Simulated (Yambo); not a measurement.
Yambo run on KTlO2 (space group R-3m, No. 166). The wavefunctions are PBE (stringent potentials; pw.x of Quantum ESPRESSO, ONCV potentials, no spin-orbit coupling) ones on a 4×4×4 mesh (21 occupied bands); a = 6.373 Å, b = 6.373 Å, c = 6.373 Å, α = 31.39°, β = 31.39°, γ = 31.39°.

Yambo input:

```
rim_cut
gw0
dyson
el_el_corr
HF_and_locXC
cohsex
em1s
RandQpts= 1000000
RandGvec= 1 Ry
EXXRLvcs= 92 Ry
VXCRLvcs= 368 Ry
Chimod= "HARTREE"
% BndsRnXs
 5 | 281 |
%
NGsBlkXs= 15 Ry
% LongDrXs
 1.0 | 1.0 | 1.0 |
%
ExtendOut
% QPkrange
 1 | 1 | 21 | 22 |
 13 | 13 | 21 | 21 |
%
```

k points by index: 1 = Γ, 13 = Z.

Table of the .qp output:

```
#    K-point    Band    Eo [eV]    E [eV]    E-Eo [eV]    Vxc [eV]    Vnlxc [eV]    Sc|Eo [eV]    Re(Z)    Im(Z)
#
    1    21    -0.124651    -3.402433    -3.277782    -20.25153    -24.75051    1.221196    1.000000    0.000000
    1    22    1.025225    -0.407360    -1.432585    -15.22373    -12.89800    -3.758316    1.000000    0.000000
    13    21    0.000000    -3.281630    -3.281630    -20.52252    -25.00286    1.198717    1.000000    0.000000
```
(The two width columns are left out.) Convergence of these settings isn't established.

Geometry relaxed with PBEsol.

The structure is a Materials Project entry; no match was found in the copy of COD used, and its stability was not checked.
